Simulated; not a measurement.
# Li5AuO4 (C2/m): the host for defect calculations, part 3 of 3

Aim: the runs on the perfect crystal Li5AuO4 (C2/m) that a defect calculation needs first.

Plane-wave PAW DFT, PBEsol; relaxation of the defect-free supercell in its symmetry (the session's first sound run).

So far: Set-up; Defect free supercell relaxed in its symmetry; Defect free supercell relaxed from displaced atoms; Host on a dense mesh.

## 5. Defect free supercell at the zone centre

Level of this step: plane-wave PAW DFT, PBEsol; single point of the defect-free host, a test of the k-point sampling.

The supercell is run at the zone centre, to see how far that sampling misses the dense mesh.

System of this step: Li5AuO4 (C2/m). The cell holds 80 atoms: 40 Li, 8 Au and 32 O. Cell: a = 9.403 Å, b = 9.404 Å, c = 9.396 Å, α = 90.0°, β = 102.9°, γ = 90.0°.

pristine.sampling_gamma/input.yaml reads:

```yaml
crystal:
  lattice:
    - [9.4026852446, 0.0, -0.0254865171]
    - [0.0, 9.4040531707, 0.0]
    - [-2.0756250623, 0.0, 9.1635870882]
  atoms:
    - { symbol: Li, position: [0.0, 0.7924352985, 0.25] }
    - { symbol: Li, position: [0.25, 0.2924352985, 0.25] }
    - { symbol: Li, position: [0.0, 0.2825464211, 0.0] }
    - { symbol: Li, position: [0.25, 0.7825464211, 0.0] }
    - { symbol: Li, position: [0.0, 0.7174535789, 0.0] }
    - { symbol: Li, position: [0.25, 0.2174535789, 0.0] }
    - { symbol: Li, position: [0.0, 0.2075647015, 0.25] }
    - { symbol: Li, position: [0.25, 0.7075647015, 0.25] }
    - { symbol: Li, position: [0.0, 0.0, 0.0] }
    - { symbol: Li, position: [0.25, 0.5, 0.0] }
    - { symbol: Au, position: [0.0, 0.5, 0.25] }
    - { symbol: Au, position: [0.25, 0.0, 0.25] }
    - { symbol: O, position: [0.1278986199, 0.8526018284, 0.125090735] }
    - { symbol: O, position: [0.3778986199, 0.3526018284, 0.125090735] }
    - { symbol: O, position: [0.1221013801, 0.3526018284, 0.374909265] }
    - { symbol: O, position: [0.3721013801, 0.8526018284, 0.374909265] }
    - { symbol: O, position: [0.1278986199, 0.1473981716, 0.125090735] }
    - { symbol: O, position: [0.3778986199, 0.6473981716, 0.125090735] }
    - { symbol: O, position: [0.1221013801, 0.6473981716, 0.374909265] }
    - { symbol: O, position: [0.3721013801, 0.1473981716, 0.374909265] }
    - { symbol: Li, position: [0.0, 0.7924352985, 0.75] }
    - { symbol: Li, position: [0.25, 0.2924352985, 0.75] }
    - { symbol: Li, position: [0.0, 0.2825464211, 0.5] }
    - { symbol: Li, position: [0.25, 0.7825464211, 0.5] }
    - { symbol: Li, position: [0.0, 0.7174535789, 0.5] }
    - { symbol: Li, position: [0.25, 0.2174535789, 0.5] }
    - { symbol: Li, position: [0.0, 0.2075647015, 0.75] }
    - { symbol: Li, position: [0.25, 0.7075647015, 0.75] }
    - { symbol: Li, position: [0.0, 0.0, 0.5] }
    - { symbol: Li, position: [0.25, 0.5, 0.5] }
    - { symbol: Au, position: [0.0, 0.5, 0.75] }
    - { symbol: Au, position: [0.25, 0.0, 0.75] }
    - { symbol: O, position: [0.1278986199, 0.8526018284, 0.625090735] }
    - { symbol: O, position: [0.3778986199, 0.3526018284, 0.625090735] }
    - { symbol: O, position: [0.1221013801, 0.3526018284, 0.874909265] }
    - { symbol: O, position: [0.3721013801, 0.8526018284, 0.874909265] }
    - { symbol: O, position: [0.1278986199, 0.1473981716, 0.625090735] }
    - { symbol: O, position: [0.3778986199, 0.6473981716, 0.625090735] }
    - { symbol: O, position: [0.1221013801, 0.6473981716, 0.874909265] }
    - { symbol: O, position: [0.3721013801, 0.1473981716, 0.874909265] }
    - { symbol: Li, position: [0.5, 0.7924352985, 0.25] }
    - { symbol: Li, position: [0.75, 0.2924352985, 0.25] }
    - { symbol: Li, position: [0.5, 0.2825464211, 0.0] }
    - { symbol: Li, position: [0.75, 0.7825464211, 0.0] }
    - { symbol: Li, position: [0.5, 0.7174535789, 0.0] }
    - { symbol: Li, position: [0.75, 0.2174535789, 0.0] }
    - { symbol: Li, position: [0.5, 0.2075647015, 0.25] }
    - { symbol: Li, position: [0.75, 0.7075647015, 0.25] }
    - { symbol: Li, position: [0.5, 0.0, 0.0] }
    - { symbol: Li, position: [0.75, 0.5, 0.0] }
    - { symbol: Au, position: [0.5, 0.5, 0.25] }
    - { symbol: Au, position: [0.75, 0.0, 0.25] }
    - { symbol: O, position: [0.6278986199, 0.8526018284, 0.125090735] }
    - { symbol: O, position: [0.8778986199, 0.3526018284, 0.125090735] }
    - { symbol: O, position: [0.6221013801, 0.3526018284, 0.374909265] }
    - { symbol: O, position: [0.8721013801, 0.8526018284, 0.374909265] }
    - { symbol: O, position: [0.6278986199, 0.1473981716, 0.125090735] }
    - { symbol: O, position: [0.8778986199, 0.6473981716, 0.125090735] }
    - { symbol: O, position: [0.6221013801, 0.6473981716, 0.374909265] }
    - { symbol: O, position: [0.8721013801, 0.1473981716, 0.374909265] }
    - { symbol: Li, position: [0.5, 0.7924352985, 0.75] }
    - { symbol: Li, position: [0.75, 0.2924352985, 0.75] }
    - { symbol: Li, position: [0.5, 0.2825464211, 0.5] }
    - { symbol: Li, position: [0.75, 0.7825464211, 0.5] }
    - { symbol: Li, position: [0.5, 0.7174535789, 0.5] }
    - { symbol: Li, position: [0.75, 0.2174535789, 0.5] }
    - { symbol: Li, position: [0.5, 0.2075647015, 0.75] }
    - { symbol: Li, position: [0.75, 0.7075647015, 0.75] }
    - { symbol: Li, position: [0.5, 0.0, 0.5] }
    - { symbol: Li, position: [0.75, 0.5, 0.5] }
    - { symbol: Au, position: [0.5, 0.5, 0.75] }
    - { symbol: Au, position: [0.75, 0.0, 0.75] }
    - { symbol: O, position: [0.6278986199, 0.8526018284, 0.625090735] }
    - { symbol: O, position: [0.8778986199, 0.3526018284, 0.625090735] }
    - { symbol: O, position: [0.6221013801, 0.3526018284, 0.874909265] }
    - { symbol: O, position: [0.8721013801, 0.8526018284, 0.874909265] }
    - { symbol: O, position: [0.6278986199, 0.1473981716, 0.625090735] }
    - { symbol: O, position: [0.8778986199, 0.6473981716, 0.625090735] }
    - { symbol: O, position: [0.6221013801, 0.6473981716, 0.874909265] }
    - { symbol: O, position: [0.8721013801, 0.1473981716, 0.874909265] }
basis:
  ecutwfc: 420
  xc_grid: 2
hamiltonian:
  xc: pbesol
kpoints:
  mp_grid: { grid: [1, 1, 1] }
scf:
  occupations: { method: fermi_dirac, width: 0.01 }
  max_iter: 100
  lower_state_search: "off"
checkpoint:
  write: "../pristine.sampling_gamma.run"
  compress: false
  write_wavefunctions: false
  write_every: 100000
```

Launch:

```console
$ dft run input.yaml --threads 10 --pin off --max-ram 56524MiB --backend cuda --events-out ev --progress --plain --runs-dir out
```

Numbers of over 12 decimals in the logs are rounded to 6 here.

Output:

```text
[...]
GPU FFT provider: cuFFT
GPU libraries: cuBLAS 13.8.2, cuFFT 12.4.0, cuSOLVER 12.3.4
Crystal: 80 atoms, lattice volume = 809.778 Å³
Basis set: ecut = 420 eV, 15817 PW (Γ), exchange–correlation on 128×128×128 points (8 copies of the dense FFT grid, shifted against one another)
Bands: 312, of which v1, the nominal top of the filled ones, is band 232 counted from 1 (231 counted from 0)
Symmetry: 32 space group operations
[...]
k-points: 1
[...]
GPU buffer pool allocated for 262144 grid points (all kernels)
[...]
SCF iter   1: F=—  HF=-130167.850896 eV  |F-HF|=—  |Δ(HF+E_count)|=         —  Δρ=1.40e-2  dr2=1.36e0  ethr=1.77e-3  ⟨swp⟩=6.0  Hψ=1277  notcnv=0  defer=18
[...]
SCF iter   8: F=-130167.499614 eV  HF=-130167.499614 eV  |F-HF|=4.39e-9  |Δ(HF+E_count)|=   1.14e-7  Δρ=9.26e-7  dr2=8.16e-9  ethr=2.16e-11  ⟨swp⟩=2.0  Hψ=505  notcnv=0
SCF 1 converged in 8 iterations: F = -130167.499614 eV  dr2 = 8.16e-9
[...]
SCF converged after 8 iterations
Free energy (F): -130167.499614 eV
[...]
Internal energy: -130167.499614 eV  (E = F + TS)
E sigma→0 (E₀):  -130167.499614 eV
Fermi energy:    6.551171 eV
[...]
```

It took 2.3 s on 1 × NVIDIA H100 80GB HBM3 with 10 threads of AMD EPYC 7R13 (Zen 3), shared host; peak memory 1 GiB; 2.6 s of CPU time.

## 6. Outcome

| Property | Result |
| --- | --- |
| supercell relaxed in its symmetry less the displaced and relaxed one | 0.000 eV |
| energy an atom at the zone centre alone less that on the dense mesh | 0.002 eV |

Step 3: The energy fell by 1.311 eV from the randomly displaced start; against the sites as typed, Li6 ends farthest off, by 0.01 Å, once the mean shift is taken out. The displaced cell ends within 0.01 eV of the symmetric one relaxed in its symmetry, so no lower structure shows in this supercell. All at zero temperature.

[Logs are printed without paths, hosts, clocks, repeated set-up lines and the standing remarks that a program may print on its own settings, such as how far it seeks lower states.]

[Hosts, paths, dates, database ids (printed as entryN), source tags and the programs' standing remarks are cut or masked in the printed files.]

[Runs of the host that timed out are not shown.]

[For some hosts the program warned that the k-mesh of the response run may be too coarse for force constants and the static dielectric constant; such warnings are not always shown.]
